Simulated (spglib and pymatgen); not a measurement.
# YB₄Os structure problem

The cell below is in an arbitrary setting: basis, origin, orientation and order of atoms are not standard.

```yaml
crystal:
  lattice:
    - [0.00000, 0.00000, 3.56754]
    - [5.96322, -11.53652, 0.00000]
    - [5.96322, 0.00000, -3.56754]
  atoms:
    - { symbol: B, position: [0.34011, 0.52305, 0.00973] }
    - { symbol: B, position: [0.90401, 0.30748, 0.57363] }
    - { symbol: B, position: [0.57003, 0.36756, 0.23965] }
    - { symbol: B, position: [0.76287, 0.02305, 0.43249] }
    - { symbol: B, position: [0.07822, 0.38413, 0.74784] }
    - { symbol: B, position: [0.17144, 0.79091, 0.84106] }
    - { symbol: B, position: [0.40305, 0.64644, 0.07267] }
    - { symbol: B, position: [0.13393, 0.15199, 0.80355] }
    - { symbol: B, position: [0.45315, 0.14644, 0.12277] }
    - { symbol: B, position: [0.07099, 0.02860, 0.74061] }
    - { symbol: B, position: [0.84393, 0.86756, 0.51355] }
    - { symbol: B, position: [0.30260, 0.88413, 0.97222] }
    - { symbol: B, position: [0.02089, 0.52860, 0.69051] }
    - { symbol: B, position: [0.63011, 0.80748, 0.29973] }
    - { symbol: B, position: [0.71117, 0.65199, 0.38079] }
    - { symbol: B, position: [0.39582, 0.29091, 0.06544] }
    - { symbol: Os, position: [0.97151, 0.74395, 0.14113] }
    - { symbol: Os, position: [0.68967, 0.24395, 0.85929] }
    - { symbol: Os, position: [0.50253, 0.93109, 0.67215] }
    - { symbol: Os, position: [0.78437, 0.43109, 0.95399] }
    - { symbol: Y, position: [0.21519, 0.48755, 0.38481] }
    - { symbol: Y, position: [0.25885, 0.18749, 0.42847] }
    - { symbol: Y, position: [0.51525, 0.68749, 0.68487] }
    - { symbol: Y, position: [0.95879, 0.98755, 0.12841] }
```

### Question
Reduce this cell to its standard setting and name the space group.

### Answer
Orthorhombic, point group mmm, Pearson symbol oP24; the primitive cell holds 24 atoms. Sites, in one of the equivalent choices of origin:

Space group Pbam (No. 55); a = 5.963 Å, b = 11.537 Å, c = 3.568 Å, α = 90.00°, β = 90.00°, γ = 90.00°

```csv
atom,site,symmetry,x,y,z
Y,4g,..m,0.3718,0.3500,0.0000
B,4h,..m,0.0251,0.3089,0.5000
B,4h,..m,0.2114,0.1855,0.5000
B,4h,..m,0.1370,0.0300,0.5000
B,4h,..m,0.1122,0.4534,0.5000
Os,4g,..m,0.3591,0.0936,0.0000
```

Coordinates from mp-980205 of the Materials Project (computed, not measured). (spglib and pymatgen; tolerance 0.01 Å.)
